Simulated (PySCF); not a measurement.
All values below come from ωB97X-D3(BJ)/def2-TZVP // B3LYP-D3(BJ)/def2-SVP in PySCF 2.14.0. Gas-phase values, no solvent. 

Reference species (SMILES): `[GeH2][Br]` (neutral, multiplicity 2).

- dipole moment = 1.88 D
- highest occupied spin orbital = -8.92 eV

Changed species: `[GeH]([Br])[Br]` (radical fragment; the reference has radical fragment).

What does the change do to the dipole moment and highest occupied spin orbital?

the dipole moment falls by 0.14 D, to 1.74 D; the highest occupied spin orbital falls by 0.34 eV, to -9.26 eV.
